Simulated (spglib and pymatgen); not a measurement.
An unreduced description of a crystal follows.

```xyz
14
Lattice="2.6104 -6.7327 -8.3860 3.9486 0.0000 8.3860 -6.5590 0.0000 0.0000" Properties=species:S:1:pos:R:3 pbc="T T T"
Ge     1.4969    -4.6262    -3.4492
Ge    -3.8127    -1.2599     2.0459
K      3.7164    -4.7412    -0.1483
K      0.5269    -1.3749    -1.2551
S      4.7127    -4.1414     2.8873
S     -2.0580    -1.2470     0.7170
S      2.7766    -6.4487    -3.2313
S     -2.7281    -6.4026    -6.7219
S      1.4666    -3.0824     1.8280
S     -0.2577    -4.6133    -2.1203
S     -3.5363    -3.0362    -3.0674
S     -3.0798    -0.7751     4.0954
Tb    -0.5471    -1.4971     3.0695
Tb    -1.7686    -4.8634    -4.4728
```

Q: Reduce this cell to its standard setting and name the space group.

A: Monoclinic, point group 2, Pearson symbol mP14; the primitive cell holds 14 atoms. Sites, in one of the equivalent choices of origin:

Space group P2₁ (No. 4); a = 6.5590 Å, b = 6.7327 Å, c = 8.7829 Å, α = γ = 90.00°, β = 107.29°

```json
[
 {"atom": "K", "site": "2a", "symmetry": "1", "x": "0.7306", "y": "0.3799", "z": "0.4340"},
 {"atom": "Tb", "site": "2a", "symmetry": "1", "x": "0.2279", "y": "0.8617", "z": "0.0503"},
 {"atom": "Ge", "site": "2a", "symmetry": "1", "x": "0.2256", "y": "0.3970", "z": "0.8276"},
 {"atom": "S", "site": "2a", "symmetry": "1", "x": "0.0251", "y": "0.1331", "z": "0.2179"},
 {"atom": "S", "site": "2a", "symmetry": "1", "x": "0.4301", "y": "0.3989", "z": "0.6692"},
 {"atom": "S", "site": "2a", "symmetry": "1", "x": "0.4346", "y": "0.4690", "z": "0.0720"},
 {"atom": "S", "site": "2a", "symmetry": "1", "x": "0.0202", "y": "0.1263", "z": "0.8016"}
]
```

Coordinates from mp-12011 of the Materials Project (computed, not measured). Worked out with spglib and pymatgen to 0.01 Å.
